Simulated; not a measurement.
An input for the program (Ta3N5 (Cmcm)):

```yaml
crystal:
  lattice:
    - [1.9431, -5.1059, 0.0]
    - [1.9431, 5.1059, 0.0]
    - [0.0, 0.0, 10.2624]
  atoms:
    - { symbol: Ta, position: [0.8029, 0.1971, 0.25] }
    - { symbol: Ta, position: [0.1971, 0.8029, 0.75] }
    - { symbol: Ta, position: [0.86545, 0.13455, 0.55906] }
    - { symbol: Ta, position: [0.13455, 0.86545, 0.05906] }
    - { symbol: Ta, position: [0.13455, 0.86545, 0.44094] }
    - { symbol: Ta, position: [0.86545, 0.13455, 0.94094] }
    - { symbol: "N", position: [0.23678, 0.76322, 0.25] }
    - { symbol: "N", position: [0.76322, 0.23678, 0.75] }
    - { symbol: "N", position: [0.95299, 0.04701, 0.11949] }
    - { symbol: "N", position: [0.04701, 0.95299, 0.61949] }
    - { symbol: "N", position: [0.04701, 0.95299, 0.88051] }
    - { symbol: "N", position: [0.95299, 0.04701, 0.38051] }
    - { symbol: "N", position: [0.69138, 0.30862, 0.07378] }
    - { symbol: "N", position: [0.30862, 0.69138, 0.57378] }
    - { symbol: "N", position: [0.30862, 0.69138, 0.92622] }
    - { symbol: "N", position: [0.69138, 0.30862, 0.42622] }
kpoints:
  mp_grid: { grid: [4, 4, 2] }
  band_path:
    path:
      - [0.0, 0.0, 0.0]
      - [-0.5, 0.5, 0.0]
      - [-0.28620643, 0.71379357, 0.0]
      - [0.28620643, 0.28620643, 0.0]
      - [0.0, 0.0, 0.5]
      - [0.28620643, 0.28620643, 0.5]
      - [-0.28620643, 0.71379357, 0.5]
      - [-0.5, 0.5, 0.5]
      - [0.143103215, 0.143103215, 0.0]
      - [-0.25, 0.25, 0.0]
    npoints: 1
hamiltonian:
  xc: pbe0
scf:
  occupations: { method: fixed }
  n_extra_bands: 9
output:
  eigenvalues: true
  write_density: true
  write_potential: true
  elf: true
  volumetric_format: npy
```

```sh
dft run input.yaml --threads 3 --pin off --max-ram 92160MiB --backend cuda --events-out ev --progress --plain --runs-dir out --devices 1 --max-vram 13GiB
```

Q: How long will it take on 1 × NVIDIA H100 80GB HBM3 (shared by 6 runs) with 3 threads of AMD EPYC 7R13 (Zen 3), shared host, and how much memory?

It took 56 s; on shared hardware allow 28 s to 1.9 min. Peak host memory was 1.7 GiB. The sizes that set the cost: 3985 plane waves a state, 14 irreducible k points and 18 SCF cycles.

Exact exchange couples every pair of k points and filled bands, so it costs far more than a semilocal run.

[Paths, hosts, dates, memory and timing lines, banners, echoed tables and standing remarks are left out of the program output.]

[Logs are printed without paths, hosts, clocks, repeated set-up lines and the standing remarks that a program may print on its own settings, such as how far it seeks lower states.]

[Runs of the session that timed out or met a known fault of the program may be left out.]

[Cells called generated may have been cut or substituted from an entry of the Crystallography Open Database or the Materials Project.]

[Hosts, paths, dates, database ids (printed as entryN), source tags and the programs' standing remarks are cut or masked in the printed files.]
